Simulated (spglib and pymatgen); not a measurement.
**TlAsF₆ in R-3**

Space group R-3, hexagonal axes (No. 148); a = 7.441 Å, b = 7.441 Å, c = 7.448 Å, α = 90.00°, β = 90.00°, γ = 120.00°

```csv
atom,site,symmetry,x,y,z
Tl,3a,-3.,0.0000,0.0000,0.0000
As,3b,-3.,0.0000,0.0000,0.5000
F,18f,1,0.2138,0.1526,0.3631
```

### Question
Describe the stacking of atomic layers parallel to (100) and the surface mesh of an ideal cut.

### Answer
Surface mesh 7.441 Å × 7.448 Å, angle 90.0°, area 55.43 Å². The stacking repeats (up to a lateral shift) every 2.148 Å. Layers (atoms within 0.1 Å grouped), per mesh:

```csv
layer,height (Å),atoms,gap to next (Å)
1,0.00,F,0.38
2,0.38,F,0.21
3,0.59,F,0.18
4,0.77,F,0.21
5,0.98,F,0.38
6,1.36,F,0.39
7,1.75,As Tl,0.39
```

Structure: Materials Project mp-555911, relaxed with DFT. (spglib and pymatgen; tolerance 0.01 Å.)
